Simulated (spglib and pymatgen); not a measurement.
# Cu$_{2}$H$_{3}$ClO$_{3}$ structure problem

Space group P2₁/c (No. 14); a = 6.180 Å, b = 6.844 Å, c = 10.149 Å, α = γ = 90.00°, β = 116.88°

```
atom  site  symmetry       x       y       z
----  ----  --------  ------  ------  ------
Cu      4e         1  0.0108  0.7654  0.2513
Cu      2b        -1  0.5000  0.5000  0.5000
Cu      2a        -1  0.0000  0.0000  0.0000
H       4e         1  0.3009  0.6841  0.0226
H       4e         1  0.2661  0.2923  0.0286
H       4e         1  0.3248  0.0209  0.2692
Cl      4e         1  0.3112  0.4948  0.1872
O       4e         1  0.1447  0.0192  0.2233
O       4e         1  0.2214  0.3219  0.4603
O       4e         1  0.7387  0.2085  0.0498
```

Primitive lattice vectors (Å):
```
 6.1799   0.0000   0.0000
 0.0000   6.8435   0.0000
-4.5883   0.0000   9.0525
```

Compute the reciprocal basis b1, b2, b3 (a_i·b_j = 2π δ_ij).

rows in 1/Å:
```
1.0167  0.0000  0.5153
0.0000  0.9181  0.0000
0.0000  0.0000  0.6941
```

Zone volume 0.6479 Å⁻³.

How many irreducible k-points remain of a Γ-centred 6×5×4 mesh, with time reversal?

42 of 120.

The structure is the DFT-relaxed one (GGA, GGA+U or r2SCAN) of Materials Project entry mp-1181662. Analysis: spglib and pymatgen, 0.01 Å.
